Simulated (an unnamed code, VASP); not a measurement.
# Si8Ni7Pt (random alloy of the MnP-type NiSi-PtSi line, x = 0.125): VASP beside the unnamed code, part 2 of 2

Wanted: the spread between two codes on one cell, functional and k mesh. Of the first pair: The structure shown is the start of the unnamed-code relaxation below; VASP solves that cell, so the two are compared at the walk's first step.

VASP 6.6.1 and the unnamed code.

So far: Set-up; the unnamed code: relaxation, PBE.

## 3. VASP: single point, PBE, start cell, pair 1

Level of this step: PBE, no spin polarisation; plane waves and PAW (Ni, Si, Pt) (VASP).

The same cell, functional, mesh and smearing now go to VASP, with its own data sets.

Lines of VASP's logs that name or quote its potential files are left out.

Input file INCAR:

```
SYSTEM = Si8Ni7Pt
PREC = Accurate
ENCUT = 520
EDIFF = 1E-06
NELM = 120
ISMEAR = -1
SIGMA = 0.1
LREAL = Auto
ALGO = Normal
GGA = PE
NBANDS = 272
LASPH = .TRUE.
LORBIT = 11
LWAVE = .FALSE.
LCHARG = .FALSE.
ISIF = 2
GGA_COMPAT = .FALSE.
KPAR = 8
```

Input file POSCAR:

```
Si8Ni7Pt
1.0
   10.4975000000      0.0000000000      0.0000000000
    0.0000000000      6.7700000000      0.0000000000
    0.0000000000      0.0000000000     11.3525000000
Ni Si Pt
28 32 4
Direct
    0.0069921410      0.1231905465      0.0928165602
    0.2440581091      0.3775627770      0.3396961022
    0.4994236723      0.3727474151      0.4068090729
    0.2534222434      0.1293205318      0.1526183660
    0.0056203858      0.1229837518      0.5935256551
    0.2443153132      0.3742097489      0.8446773838
    0.4947844725      0.3738257016      0.9050429421
    0.2522886402      0.1230132939      0.6562343096
    0.0041343177      0.6268242245      0.0942787932
    0.2454298643      0.8716248154      0.3431314688
    0.2556703977      0.6258345643      0.1578066505
    0.0042010002      0.6275923191      0.5943096234
    0.2422481543      0.8741063516      0.8452059018
    0.2535175042      0.6255539143      0.6569742348
    0.5032436294      0.1251255539      0.0926580048
    0.7474255775      0.3736779911      0.3459061881
    0.9968659205      0.3767503693      0.4043162299
    0.7542176709      0.1271935007      0.1545738824
    0.5038532984      0.1227031019      0.5959920722
    0.9991998095      0.3759970458      0.9041356529
    0.5049106930      0.6254062038      0.0938912134
    0.7472826864      0.8756868538      0.3449460471
    0.9955132174      0.8678138848      0.4080775160
    0.7580662062      0.6263072378      0.1560713499
    0.5080733508      0.6193943870      0.5926095574
    0.7478161467      0.8824667651      0.8433120458
    0.9961800429      0.8743279173      0.9086016296
    0.7533507978      0.6270162482      0.6556881744
    0.0888878304      0.1238700148      0.2953005946
    0.1583996190      0.3744903988      0.0417529179
    0.4105834723      0.3767208272      0.2047566615
    0.3416813527      0.1276661743      0.4575908390
    0.0873731841      0.1256868538      0.7962210967
    0.1619052155      0.3744313146      0.5417397049
    0.4090783520      0.3800000000      0.7067870513
    0.3382900691      0.1255539143      0.9603963885
    0.0880590617      0.6287001477      0.2941995155
    0.1599333175      0.8764401773      0.0431711077
    0.4126601572      0.8794830133      0.2105527417
    0.3368421053      0.6207237814      0.4558114953
    0.0898785425      0.6253471196      0.7921162739
    0.1612193379      0.8753618907      0.5452895838
    0.4127839962      0.8755539143      0.7060383176
    0.3382805430      0.6262481536      0.9568377009
    0.5889878543      0.1250960118      0.2908786611
    0.6611002620      0.3775036928      0.0417881524
    0.9111693260      0.3711225997      0.2066329002
    0.8364181948      0.1283161004      0.4574234750
    0.5871588473      0.1266322009      0.7946972033
    0.6593093594      0.3765435746      0.5412816560
    0.9120266730      0.3751403250      0.7063730456
    0.8393141224      0.1275627770      0.9580180577
    0.5892355323      0.6246528804      0.2933274609
    0.6583567516      0.8734711965      0.0415415107
    0.9109692784      0.8741211226      0.2075666153
    0.8391712312      0.6279172821      0.4570799383
    0.5870826387      0.6259231905      0.7941863026
    0.6629578471      0.8746676514      0.5422065624
    0.9115694213      0.8757163959      0.7071922484
    0.8393617528      0.6284342688      0.9573486016
    0.4956989759      0.8767355982      0.4077339793
    0.4965372708      0.8772525849      0.9058621449
    0.7498547273      0.3695125554      0.8459282096
    0.7555417957      0.1244756278      0.6551860824
```

Input file KPOINTS:

```
Automatic mesh
0
Gamma
2 3 2
0 0 0
```

The projector-augmented-wave data sets are Ni, Si and Pt (PBE family, release 64).

Command:

```bash
$ mpirun -np 8 vasp_std
```

Numbers of over 12 decimals in the logs are rounded to 6 here.

Log:

```text
[banner, memory and clock lines left out]
running    8 mpi-ranks, on    1 nodes
[...]
|                                                                             |
|           W    W    AA    RRRRR   N    N  II  N    N   GGGG   !!!           |
|           W    W   A  A   R    R  NN   N  II  NN   N  G    G  !!!           |
|           W    W  A    A  R    R  N N  N  II  N N  N  G       !!!           |
|           W WW W  AAAAAA  RRRRR   N  N N  II  N  N N  G  GGG   !            |
|           WW  WW  A    A  R   R   N   NN  II  N   NN  G    G                |
|           W    W  A    A  R    R  N    N  II  N    N   GGGG   !!!           |
|                                                                             |
|     For optimal performance we recommend to set                             |
|       NCORE = 2 up to number-of-cores-per-socket                            |
|     NCORE specifies how many cores store one orbital (NPAR=cpu/NCORE).      |
|     This setting can greatly improve the performance of VASP for DFT.       |
|     The default, NCORE=1 might be grossly inefficient on modern             |
|     multi-core architectures or massively parallel machines. Do your        |
|     Unfortunately you need to use the default for GW and RPA                |
|     calculations (for HF NCORE is supported but not extensively tested      |
|     yet).                                                                   |
|                                                                             |

 LDA part: xc-table for (Slater+PW92), standard interpolation
 POSCAR, INCAR and KPOINTS ok, starting setup
[...]
entering main loop
       N       E                     dE             d eps       ncg     rms          rms(c)
DAV:   1     0.378856018723E+04    0.37886E+04   -0.18376E+05  4352   0.188E+03
DAV:   2     0.185968098684E+03   -0.36026E+04   -0.34452E+04  4352   0.453E+02
DAV:   3    -0.367359904524E+03   -0.55333E+03   -0.49512E+03  4352   0.186E+02
DAV:   4    -0.431516779324E+03   -0.64157E+02   -0.61164E+02  5720   0.585E+01
[...]
DAV:  22    -0.383096639290E+03    0.12955E-04   -0.57963E-05  5608   0.691E-02    0.234E-02
DAV:  23    -0.383096637092E+03    0.21982E-05   -0.13284E-05  5056   0.233E-02    0.125E-02
DAV:  24    -0.383096637554E+03   -0.46233E-06   -0.44169E-06  3576   0.195E-02
   1 F= -.38309664E+03 E0= -.38284142E+03  d E =-.510433E+00
```

From OUTCAR (step 3):

```text
  Total        8.8754681     11.0227698      8.6762929     -0.4450753      0.0978077      0.6716545
  in kB       17.6252703     21.8894706     17.2297400     -0.8838489      0.1942306      1.3337992
  external PRESSURE =      18.9148270 kB  Pullay stress =       0.0000000 kB

 POSITION                                       TOTAL-FORCE (eV/Angst)
 -----------------------------------------------------------------------------------
      0.07340      0.83400      1.05370        -0.426324      0.027500      0.161161
      2.56200      2.55610      3.85640         0.285019     -0.219013      0.366573
      5.24270      2.52350      4.61830        -0.330771      0.079928     -0.245625
      2.66030      0.87550      1.73260        -0.056718     -0.189165      0.441067
      0.05900      0.83260      6.73800         0.179350      0.122955     -0.095678
      2.56470      2.53340      9.58920         0.290830      0.004741     -0.029130
      5.19400      2.53080     10.27450        -0.284187      0.168331      0.276725
      2.64840      0.83280      7.44990         0.080768      0.168187      0.040246
      0.04340      4.24360      1.07030        -0.036834     -0.112714      0.033792
      2.57640      5.90090      3.89540        -0.259277      0.293524      0.101441
      2.68390      4.23690      1.79150        -0.252037      0.050331     -0.305712
      0.04410      4.24880      6.74690        -0.135461     -0.145193      0.061984
      2.54300      5.91770      9.59520         0.129963      0.155516     -0.256163
      2.66130      4.23500      7.45830         0.086890     -0.031017     -0.195432
[...]
-----------------------------------------------------------------------------------
    total drift:                               -0.006098     -0.004022      0.010449

  FREE ENERGIE OF THE ION-ELECTRON SYSTEM (eV)
  ---------------------------------------------------
  free  energy   TOTEN  =      -383.0966375542 eV

  energy  without entropy=     -382.5862048016  energy(sigma->0) =     -382.84142118

[... 2 further parts left out ...]
```

This run has no spin polarisation, so a moment on Ni, if there is one, isn't seen.

## 4. Side by side

Known differences besides the potentials themselves: the data sets hold 704 valence electrons in the unnamed code (on its default PAW (the set named soft_2) files) and 448 in VASP; the cutoff is 420 eV in the unnamed code and 520 eV in VASP (PREC = Accurate, projectors in real space). Total energies have different zeros and are not compared.

Forces on 9 of the 64 atoms, those with the largest forces and the largest differences (eV/Å; atoms numbered as in POSCAR):

```csv
atom,"unnamed code x, y, z","VASP x, y, z"
Ni16,"-0.078, 0.163, -0.177","-0.091, 0.164, -0.177"
Ni25,"-0.488, 0.144, 0.420","-0.476, 0.147, 0.415"
Si45,"0.715, 1.153, -0.855","0.710, 1.147, -0.853"
Si51,"1.747, 0.786, -0.664","1.739, 0.783, -0.663"
Si52,"1.086, -1.644, 1.515","1.088, -1.640, 1.514"
Si53,"0.723, -1.093, -1.031","0.717, -1.090, -1.027"
Si54,"1.539, 0.112, 1.191","1.533, 0.112, 1.188"
Si57,"0.400, -0.774, -1.489","0.397, -0.777, -1.484"
Pt63,"-0.775, 1.430, -0.382","-0.787, 1.431, -0.372"
```

The forces differ by 5.0 meV/Å r.m.s., which is 1.0 % of the r.m.s. force of 0.529 eV/Å (both taken over all components).

## 5. The unnamed code: relaxation, PBE

This run makes the geometry at which the two programs are then compared. The cell compared in this pair holds 809.58 Å³, against 806.80 Å³ for the pair before.

The structure compared here is the end of the unnamed-code relaxation.

This is the run of step 2 again, met here at its other cell.

## 6. VASP: single point, PBE, relaxed cell, pair 2

The same cell, functional, mesh and smearing now go to VASP, with its own data sets.

INCAR: that of step 3 with these lines changed.

```diff
@@ -2,3 +2,3 @@
 PREC = Accurate
-ENCUT = 520
+ENCUT = 600
 EDIFF = 1E-06
```

Input file POSCAR:

```
Si8Ni7Pt
1.0
   10.5543340000     -0.0059990000      0.0012780000
   -0.0038690000      6.7125830000      0.0025460000
    0.0013820000      0.0042690000     11.4272440000
Ni Si Pt
28 32 4
Direct
    0.0053800000      0.1221100000      0.0967200000
    0.2438300000      0.3749000000      0.3439600000
    0.4929600000      0.3765800000      0.4050000000
    0.2520800000      0.1278000000      0.1567700000
    0.0058000000      0.1194600000      0.5929400000
    0.2446600000      0.3740500000      0.8455200000
    0.4926200000      0.3805300000      0.9088400000
    0.2513000000      0.1287700000      0.6553200000
    0.0069200000      0.6288400000      0.0963900000
    0.2444200000      0.8762700000      0.3439100000
    0.2521000000      0.6233000000      0.1561300000
    0.0058300000      0.6301300000      0.5943700000
    0.2457800000      0.8776100000      0.8447300000
    0.2506800000      0.6224200000      0.6551200000
    0.5021600000      0.1300300000      0.0967000000
    0.7500000000      0.3780200000      0.3418400000
    0.9976000000      0.3771800000      0.4039000000
    0.7561300000      0.1274800000      0.1575400000
    0.4974700000      0.1345800000      0.5943100000
    0.0012300000      0.3741500000      0.9069200000
    0.5009500000      0.6213500000      0.0961900000
    0.7498600000      0.8714500000      0.3420500000
    0.9981300000      0.8728700000      0.4056900000
    0.7569100000      0.6236600000      0.1576600000
    0.4994400000      0.6186100000      0.5938400000
    0.7507700000      0.8700300000      0.8464000000
    0.0000100000      0.8764500000      0.9074100000
    0.7581200000      0.6219400000      0.6536300000
    0.0899600000      0.1245200000      0.2913200000
    0.1577000000      0.3747100000      0.0429900000
    0.4077500000      0.3752500000      0.2114900000
    0.3334500000      0.1315900000      0.4614600000
    0.0909900000      0.1241400000      0.7905800000
    0.1559500000      0.3748600000      0.5404700000
    0.4063000000      0.3772600000      0.7121800000
    0.3356800000      0.1317700000      0.9637900000
    0.0909700000      0.6261800000      0.2906100000
    0.1621700000      0.8764500000      0.0417900000
    0.4037500000      0.8758100000      0.2019500000
    0.3322500000      0.6198100000      0.4611100000
    0.0931000000      0.6267300000      0.7930300000
    0.1607900000      0.8758000000      0.5401400000
    0.4021100000      0.8752500000      0.6999400000
    0.3333200000      0.6202500000      0.9630500000
    0.5923200000      0.1371200000      0.2871200000
    0.6564300000      0.3765500000      0.0485100000
    0.9138500000      0.3759500000      0.2079600000
    0.8465100000      0.1245000000      0.4490400000
    0.5804600000      0.1360600000      0.7874300000
    0.6589600000      0.3856300000      0.5317000000
    0.9233700000      0.3780700000      0.7074500000
    0.8436200000      0.1143800000      0.9655200000
    0.5907500000      0.6143800000      0.2846300000
    0.6654400000      0.8751100000      0.0477000000
    0.9128100000      0.8746000000      0.2117900000
    0.8432700000      0.6243400000      0.4592700000
    0.5880000000      0.6203200000      0.7809100000
    0.6653300000      0.8585800000      0.5390900000
    0.9151900000      0.8698300000      0.7143500000
    0.8451900000      0.6371200000      0.9673600000
    0.4969300000      0.8751900000      0.4040600000
    0.4982100000      0.8728000000      0.9058300000
    0.7511900000      0.3804700000      0.8486600000
    0.7525500000      0.1233800000      0.6506800000
```

KPOINTS is that of step 3.

Command:

```bash
$ mpirun -np 8 vasp_std
```

Log:

```text
[banner, memory and clock lines left out]
running    8 mpi-ranks, on    1 nodes
[...]
[... a notice as in an earlier step ...]

 LDA part: xc-table for (Slater+PW92), standard interpolation
 POSCAR, INCAR and KPOINTS ok, starting setup
[...]
entering main loop
       N       E                     dE             d eps       ncg     rms          rms(c)
DAV:   1     0.405523555156E+04    0.40552E+04   -0.20162E+05  4352   0.210E+03
DAV:   2     0.245787498843E+03   -0.38094E+04   -0.36455E+04  4352   0.490E+02
DAV:   3    -0.360084266831E+03   -0.60587E+03   -0.54084E+03  4352   0.202E+02
DAV:   4    -0.432968088671E+03   -0.72884E+02   -0.69253E+02  5712   0.645E+01
[...]
DAV:  22    -0.384956005736E+03    0.43727E-05   -0.44967E-05  5320   0.604E-02    0.277E-02
DAV:  23    -0.384956003209E+03    0.25271E-05   -0.82923E-06  4688   0.226E-02    0.161E-02
DAV:  24    -0.384956002663E+03    0.54613E-06   -0.45875E-06  3688   0.209E-02
   1 F= -.38495600E+03 E0= -.38470816E+03  d E =-.495680E+00
```

OUTCAR, selected parts (step 6):

```text
  Total        0.5765704     -0.4358862      0.6739867      0.0281137     -0.0035119     -0.0053535
  in kB        1.1410406     -0.8626248      1.3338288      0.0556374     -0.0069500     -0.0105946
  external PRESSURE =       0.5374149 kB  Pullay stress =       0.0000000 kB

 POSITION                                       TOTAL-FORCE (eV/Angst)
 -----------------------------------------------------------------------------------
      0.05644      0.82005      1.10556         0.012413     -0.002101     -0.001387
      2.57249      2.51655      3.93178        -0.007805      0.001566     -0.001513
      5.20197      2.52660      4.62962        -0.008146      0.001632      0.002274
      2.66026      0.85703      1.79210         0.009262     -0.000241      0.002387
      0.06157      0.80438      6.77598         0.003573     -0.003841     -0.000201
      2.58194      2.51298      9.66323        -0.007028     -0.001136     -0.002782
      5.19906      2.55526     10.38713        -0.004863      0.000939      0.001615
      2.65271      0.86567      7.48915         0.010306      0.000057      0.002362
      0.07074      4.22151      1.10308         0.011641      0.000160     -0.001366
      2.57678      5.88204      3.93249        -0.007540      0.002236     -0.000355
      2.65855      4.18311      1.78604         0.009169     -0.001538      0.003052
      0.05992      4.23230      6.79362         0.008314      0.002490     -0.002241
      2.59182      5.89316      9.65548        -0.004975      0.001725     -0.000794
      2.64426      4.17934      7.48812         0.008269     -0.004384      0.000732
[...]
-----------------------------------------------------------------------------------
    total drift:                               -0.023890      0.011718      0.001117

  FREE ENERGIE OF THE ION-ELECTRON SYSTEM (eV)
  ---------------------------------------------------
  free  energy   TOTEN  =      -384.9560026632 eV

  energy  without entropy=     -384.4603231014  energy(sigma->0) =     -384.70816288

[... 1 part as in an earlier step ...]

[... 1 further part left out ...]
```

The run ends at a pressure of 0.05 GPa, with forces up to 0.018 eV/Å.

## 7. Side by side

What differs besides the data sets and the points named for the pairs above, as far as they apply: the data sets hold 704 valence electrons in the unnamed code (on its default PAW (the set named soft_2) files) and 448 in VASP; the cutoff is 420 eV in the unnamed code and 600 eV in VASP (PREC = Accurate, projectors in real space). Total energies have different zeros and are not compared.

Compared:

```csv
quantity,unnamed code,VASP,difference
pressure (GPa),-0.01,0.05,-0.07
```

The largest component of a force difference here is 16 meV/Å.

## 8. Summary of results

| Item | Value |
| --- | --- |
| r.m.s. force difference (single point, PBE, start cell, pair 1) | 0.95 % of the r.m.s. force |
| difference in pressure (single point, PBE, relaxed cell, pair 2) | -0.067 GPa |

What this shows: The r.m.s. force difference is 0.95 % of the r.m.s. force (single point, PBE, start cell, pair 1), within the 3 % picked in this series as the mark of a large difference. The data sets hold unlike numbers of valence electrons (704 in the unnamed code and 448 in VASP), so part of the differences may come from the potentials. How closely two codes agree says nothing of how well the functional describes the real material.

[Lines on the potential files, build, host, timing and source positions are cut from VASP's logs without a mark.]

[Logs are printed without paths, hosts, clocks, repeated set-up lines and the standing remarks that a program may print on its own settings, such as how far it seeks lower states.]

[Hosts, paths, dates, database ids (printed as entryN), source tags and the programs' standing remarks are cut or masked in the printed files.]

[VASP runs that did not converge can be left out without a line of their own.]
